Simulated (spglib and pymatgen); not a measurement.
## Tm(NiGe)2 in I4/mmm

```cif
data_Ge4Ni4Tm2
_chemical_formula_sum 'Tm2 Ni4 Ge4'
_space_group_name_H-M_alt 'I4/mmm'
_space_group_IT_number 139
_space_group_name_Hall '-I 4 2'
_cell_length_a 4.00779
_cell_length_b 4.00779
_cell_length_c 9.66871
_cell_angle_alpha 90.000
_cell_angle_beta 90.000
_cell_angle_gamma 90.000
loop_
_atom_site_label
_atom_site_type_symbol
_atom_site_symmetry_multiplicity
_atom_site_Wyckoff_symbol
_atom_site_fract_x
_atom_site_fract_y
_atom_site_fract_z
_atom_site_occupancy
Tm1 Tm 2 a 0.00000 0.00000 0.00000 1
Ni1 Ni 4 d 0.00000 0.50000 0.25000 1
Ge1 Ge 4 e 0.00000 0.00000 0.37201 1
```

**Question.** Describe the stacking of atomic layers parallel to (101) and the surface mesh of an ideal cut.

**Answer.** Surface mesh 4.008 Å × 5.604 Å, angle 111.0°, area 20.97 Å². The stacking repeats (up to a lateral shift) every 3.702 Å. Layers (atoms within 0.1 Å grouped), per mesh:

```csv
layer,height (Å),atoms,gap to next (Å)
1,0.00,Ge,0.45
2,0.45,Ni,0.93
3,1.38,Tm,0.93
4,2.30,Ni,0.45
5,2.75,Ge,0.95
```

The structure is the DFT-relaxed one (GGA, GGA+U or r2SCAN) of Materials Project entry mp-4195. (spglib and pymatgen; tolerance 0.01 Å.)
